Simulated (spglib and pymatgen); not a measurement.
This cell was written in a non-standard basis with a shifted origin.

```cif
data_H8Fe2Na4O20S4
_chemical_formula_sum 'Fe2 H8 Na4 O20 S4'
_space_group_name_H-M_alt 'P 1'
_space_group_IT_number 1
_cell_length_a 13.26185
_cell_length_b 14.37652
_cell_length_c 9.10811
_cell_angle_alpha 72.222
_cell_angle_beta 90.000
_cell_angle_gamma 157.289
loop_
_space_group_symop_operation_xyz
  'x, y, z'
loop_
_atom_site_label
_atom_site_type_symbol
_atom_site_fract_x
_atom_site_fract_y
_atom_site_fract_z
_atom_site_occupancy
Fe1 Fe 0.84147 0.59117 0.23185 1
Fe2 Fe 0.84147 0.09117 0.23185 1
H1 H 0.13977 0.18817 0.14155 1
H2 H 0.18437 0.58437 0.55605 1
H3 H 0.49857 0.59797 0.90765 1
H4 H 0.54317 0.99417 0.32215 1
H5 H 0.19797 0.09797 0.90765 1
H6 H 0.48497 0.08437 0.55605 1
H7 H 0.73717 0.68817 0.14155 1
H8 H 0.94577 0.49417 0.32215 1
Na1 Na 0.79667 0.42837 0.65435 1
Na2 Na 0.88627 0.75397 0.80935 1
Na3 Na 0.56067 0.92837 0.65435 1
Na4 Na 0.12227 0.25397 0.80935 1
O1 O 0.97837 0.66957 0.97095 1
O2 O 0.86137 0.16957 0.97095 1
O3 O 0.19537 0.30637 0.04355 1
O4 O 0.39597 0.68917 0.00425 1
O5 O 0.62037 0.55727 0.66195 1
O6 O 0.99477 0.05727 0.66195 1
O7 O 0.17777 0.59997 0.23835 1
O8 O 0.91797 0.80637 0.04355 1
O9 O 0.28697 0.49317 0.45945 1
O10 O 0.50517 0.58237 0.22535 1
O11 O 0.16017 0.08237 0.22535 1
O12 O 0.68817 0.12507 0.80175 1
O13 O 0.52277 0.09997 0.23835 1
O14 O 0.48757 0.87597 0.42015 1
O15 O 0.48297 0.18917 0.00425 1
O16 O 0.06257 0.62507 0.80175 1
O17 O 0.82157 0.01277 0.49275 1
O18 O 0.76497 0.37597 0.42015 1
O19 O 0.70457 0.51277 0.49275 1
O20 O 0.19997 0.99317 0.45945 1
S1 S 0.92587 0.79277 0.45475 1
S2 S 0.16027 0.29277 0.45475 1
S3 S 0.75707 0.38957 0.00895 1
S4 S 0.52267 0.88957 0.00895 1
```

Problem. What is the symmetry of this crystal? Give space group, standard cell and sites.

Solution. Monoclinic, point group 2/m, Pearson symbol mP38; the primitive cell holds 38 atoms. Sites, in one of the equivalent choices of origin:

Space group P2₁/c (No. 14); a = 5.814 Å, b = 13.262 Å, c = 5.550 Å, α = 90.00°, β = 106.51°, γ = 90.00°

| atom | site | symmetry | x | y | z |
|---|---|---|---|---|---|
| Na | 4e | 1 | 0.4225 | 0.3820 | 0.2403 |
| Fe | 2a | -1 | 0.0000 | 0.0000 | 0.0000 |
| H | 4e | 1 | 0.0903 | 0.2013 | 0.0067 |
| H | 4e | 1 | 0.3242 | 0.1503 | 0.1826 |
| S | 4e | 1 | 0.2229 | 0.6172 | 0.0755 |
| O | 4e | 1 | 0.0065 | 0.1725 | 0.4847 |
| O | 4e | 1 | 0.7391 | 0.0585 | 0.1825 |
| O | 4e | 1 | 0.7724 | 0.4565 | 0.1296 |
| O | 4e | 1 | 0.5699 | 0.1872 | 0.3962 |
| O | 4e | 1 | 0.1883 | 0.1387 | 0.0269 |

Coordinates from mp-1195527 of the Materials Project (computed, not measured). Worked out with spglib and pymatgen to 0.01 Å.
